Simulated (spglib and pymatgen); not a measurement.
## Cd3Pt: one structure

A powder of Cd3Pt is hexagonal.

Simulated powder pattern, Cu Kα1, λ = 1.54056 Å (kinematic, ideal powder, no thermal factors, no anomalous dispersion; the 18 strongest lines at most, above 1 %, up to 2θ = 90°):

```tsv
2θ (°)	I/Imax (%)
17.06	4.4
25.22	5.6
29.77	3.1
34.51	24
37.38	26
39.41	100
48.50	1.8
50.16	3.4
51.79	15
61.84	17
68.79	19
72.79	2.6
74.54	20
75.84	14
76.71	1.1
79.73	2.8
84.81	3.6
89.87	3.2
```

Question: Assign Miller indices and find the cell.

Answer: Centring P, a = 5.996 Å, b = 5.996 Å, c = 4.807 Å, α = 90.00°, β = 90.00°, γ = 120.00°. Lines: 17.06° (1 0 -1 0), 25.22° (1 0 -1 1), 29.77° (1 1 -2 0), 34.51° (2 0 -2 0), 37.38° (0002), 39.41° (2 0 -2 1), 48.50° (1 1 -2 2), 50.16° (2 1 -3 1), 51.79° (2 0 -2 2), 61.84° (2 2 -4 0), 68.79° (2 0 -2 3), 72.79° (4 0 -4 0), 74.54° (2 2 -4 2), 75.84° (4 0 -4 1), 76.71° (2 1 -3 3), 79.73° (0004), 84.81° (4 0 -4 2), 89.87° (2 0 -2 4). The structure behind the pattern has space group P6₃/mmc (No. 194); the lines alone need not fix it.

The structure is the DFT-relaxed one (GGA, GGA+U or r2SCAN) of Materials Project entry mp-1183654. Analysis: spglib and pymatgen, 0.01 Å.
